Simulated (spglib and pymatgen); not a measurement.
Hf2CuSi4 structure problem

Space group Cmcm (No. 63); a = 3.683 Å, b = 32.543 Å, c = 3.664 Å, α = β = γ = 90.00°

```csv
atom,site,symmetry,x,y,z
Hf,4c,m2m,0.0000,0.0471,0.2500
Hf,4c,m2m,0.0000,0.3234,0.2500
Si,4c,m2m,0.0000,0.4756,0.2500
Si,4c,m2m,0.0000,0.6126,0.2500
Si,4c,m2m,0.0000,0.1129,0.7500
Si,4c,m2m,0.0000,0.2021,0.2500
Cu,4c,m2m,0.5000,0.7500,0.7500
```

Which reflections appear in the electron diffraction pattern down [211]?

one of each Friedel pair, out to 0.79 1/Å (kinematic intensities, thin crystal, no double diffraction; above 0.5 % of the strongest):

```tsv
hkl	g (1/Å)	d (Å)	I (%)
1 -1 -1	0.386	2.589	100
1 -3 1	0.396	2.526	30
0 2 -2	0.549	1.821	2.6
2 -4 0	0.557	1.796	20
2 -2 -2	0.772	1.295	2.1
2 -6 2	0.792	1.263	2.9
```

Coordinates from mp-1104535 of the Materials Project (computed, not measured). Worked out with spglib and pymatgen to 0.01 Å.
